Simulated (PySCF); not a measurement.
Gas-phase reaction: 2 SnH2Cl2 + 2 ClO + O2 ⇌ 2 SnCl3 + 2 H2O2

Energies from PySCF, thermal terms from the rigid-rotor harmonic-oscillator model, ideal gas at 1 bar. † marks an energy on the PBE0/def2-TZVP geometry and frequencies. Open shells (unrestricted): ClO (multiplicity 2), O2 (multiplicity 3), SnCl3 (multiplicity 2); the rest are closed-shell singlets. Spin-orbit splitting is ignored; it lowers the true energy and changes the entropy of ClO. Sn: scalar-relativistic def2 core potential, no spin-orbit coupling. SnH2Cl2, SnCl3: computed as isolated molecules; such fragments, hydroxides, amides, oligomers or adducts are transient or little studied in the gas.

LDA/def2-TZVP† gives ΔH°(298 K) = -667 kJ.

**Question.** What do PBE0/def2-QZVP†, ωB97M-V/def2-TZVP†, M06-2X/def2-TZVP† give?

**Answer.** PBE0/def2-QZVP†: -612 kJ; ωB97M-V/def2-TZVP†: -616 kJ; M06-2X/def2-TZVP†: -681 kJ. For scale, ΔH°(298 K) is -667 kJ at this level, -616 kJ at ωB97M-V/def2-TZVP†, and runs from -1194 to -574 kJ over the 13 levels computed.
